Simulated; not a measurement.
Quick settings and what they miss: In3Sb (P1, 4 atoms in the cell)

Self-consistent single point.

```
In3Sb
1.0
    4.83696     0.00000     0.00000
    0.00000     4.83696     0.00000
    0.00000     0.00000     4.83696
In Sb
3 1
Direct
  0.50127   0.50053   0.00001
  0.99646   0.50611   0.50689
  0.50168   0.99383   0.49487
  0.00059   0.99954   0.99823
```

Level of theory: LDA (PW92), PAW files made with PBE (plane waves).

Base settings: basis.ecutwfc = 420 eV; kpoints.mp_grid.grid = 6 6 6; kpoints.mp_grid.shift = 0.5 0.5 0.5; hamiltonian.xc = lda; hamiltonian.pseudopotentials = {kind: paw} (the program's default PAW files); scf.occupations.method = fermi_dirac; scf.occupations.width = 0.05 eV.

Tight run (finer mesh or higher cutoff; not a proven limit): basis.ecutwfc: 420 eV → 590 eV; kpoints.mp_grid.grid: 6 6 6 → 9 9 9; scf.convergence.dr2_threshold: default (1e-07 eV) → 1e-09 eV. It gave Fermi level (on the code's own zero) 9.25 eV; pressure -4.12 GPa; largest force (vector length) 0.060 eV/Å.

Quick runs, as changes from the base:
- A: the base itself
- B: basis.ecutwfc: 420 eV → 250 eV; kpoints.mp_grid.grid: 6 6 6 → 3 3 3; scf.occupations.method: fermi_dirac → cold; scf.occupations.width: 0.05 eV → 0.5 eV; scf.convergence.dr2_threshold: default (1e-07 eV) → 0.001 eV
- C: basis.ecutwfc: 420 eV → 210 eV; kpoints.mp_grid.grid: 6 6 6 → 2 2 2
- D: kpoints.mp_grid.grid: 6 6 6 → 4 4 4; scf.occupations.method: fermi_dirac → cold; scf.occupations.width: 0.05 eV → 0.5 eV
- E: basis.ecutwfc: 420 eV → 335 eV; scf.occupations.method: fermi_dirac → cold; scf.occupations.width: 0.05 eV → 0.2 eV; scf.convergence.dr2_threshold: default (1e-07 eV) → 0.0001 eV
- F: basis.ecutwfc: 420 eV → 210 eV; kpoints.mp_grid.grid: 6 6 6 → 8 8 8; scf.convergence.dr2_threshold: default (1e-07 eV) → 0.0001 eV

Energies are extrapolated to zero smearing width, which holds to low order in the width alone.

The count of work is k-points × plane waves × bands × iterations; it is no time. 

Pressures in the table are the program's without its Pulay estimate, at a fixed set of plane waves; the tight run's value above holds the estimate.

The starting cell comes from a database of computed structures (which also holds hypothetical and non-ambient phases and stackings), without a prior relaxation at this level. Its atoms were displaced at random from the sites of space group no. 221. In the base run, with a pressure of about -4 GPa the cell is away from its equilibrium volume at this level. The run gives no clean gap (levels at the Fermi energy touch, overlap or are partly filled at this smearing), which alone does not show that the compound is a metal.

| run | energy less tight (meV/atom) | pressure less tight (GPa) | largest miss in a force vector (eV/Å) | count of work / tight |
|---|---|---|---|---|
| A | 0.9 | -0.07 | 0.008 | 0.15 |
| B | 508.1 | -22.22 | 0.049 | 0.0047 |
| C | 3247.4 | -114.82 | 0.081 | 0.0017 |
| D | -14.6 | 0.07 | 0.021 | 0.040 |
| E | 3.6 | -0.41 | 0.009 | 0.083 |
| F | 3096.5 | -104.34 | 0.058 | 0.078 |

Among the runs at the tight run's level, the energy misses run from 0.9 to 3247.4 meV/atom.

Keys are those of the program.
